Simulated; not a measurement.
## What each level gives and costs: InSe (P1, 4 atoms in the cell)

```
InSe
1.0
    5.82639    -2.05465     0.00000
    5.82639     2.05465     0.00000
   -1.72323     0.00000     4.77135
In Se
2 2
Cartesian
 -0.27852   0.05174   4.54315
 10.28037   0.04516   0.25326
  3.38461  -0.14724   1.55222
  6.47265   0.05035   3.19407
```

Program: an electronic-structure code, default PAW files made with PBE; each row names its functional.

Base settings: basis.ecutwfc = 420 eV; kpoints.mp_grid.grid = 3 3 3; kpoints.mp_grid.shift = 0.5 0.5 0.5; hamiltonian.xc = hse06; hamiltonian.pseudopotentials = {kind: paw} (the program's default PAW files); scf.occupations.method = fixed.

Differences are taken from HSE06, a reference of convenience: it is no measurement, and no ranking of the functionals follows.

Core times come from one kind of shared machine and are given to one figure; runs under 30 s give none.

The starting cell comes from a database of computed structures (which also holds hypothetical and non-ambient phases and stackings), without a prior relaxation at this level. Its atoms were displaced at random from the sites of space group no. 12. In the base run, forces exceed 1 eV/Å. The program's pressure includes its estimate of the finite-basis (Pulay) stress. The shifted mesh does not hold Γ, so a gap read on it misses any band edge there.

| level | gap on the mesh less reference (eV) | pressure less reference (GPa) | largest difference in the force on any atom (eV/Å) | core time / reference (rough) |
|---|---|---|---|---|
| PBEsol | -0.733 | -0.87 | 0.169 | – |
| PBE0 | 0.650 | -0.16 | 0.020 | 1 |
| HSE06 | 0.000 | 0.00 | 0.000 | 1 |

PBEsol ran in under 30 s, against roughly 200 s for HSE06.

Keys are those of the program.
